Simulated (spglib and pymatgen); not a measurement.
```cif
data_Br6Mn3
_chemical_formula_sum 'Mn3 Br6'
_space_group_name_H-M_alt 'R-3m :H'
_space_group_IT_number 166
_space_group_name_Hall '-R 3 2"'
_cell_length_a 3.87450
_cell_length_b 3.87450
_cell_length_c 19.80961
_cell_angle_alpha 90.000
_cell_angle_beta 90.000
_cell_angle_gamma 120.000
loop_
_atom_site_label
_atom_site_type_symbol
_atom_site_symmetry_multiplicity
_atom_site_Wyckoff_symbol
_atom_site_fract_x
_atom_site_fract_y
_atom_site_fract_z
_atom_site_occupancy
Mn1 Mn 3 a 0.00000 0.00000 0.00000 1
Br1 Br 6 c 0.00000 0.00000 0.25739 1
```

Question: Treat the ions as point charges Mn +2, Br -1: what are the Madelung potentials and the lattice sum per formula unit?

Answer: Ewald energy -23.73 eV per MnBr2 (-2290 kJ/mol). Potentials: Mn (3a) -13.97 V, Br (6c) 9.76 V (zero of potential: the cell average). This is the point-charge term alone, without repulsion, polarisation or covalency.

Coordinates from mp-569843 of the Materials Project (computed, not measured). (spglib and pymatgen; tolerance 0.01 Å.)
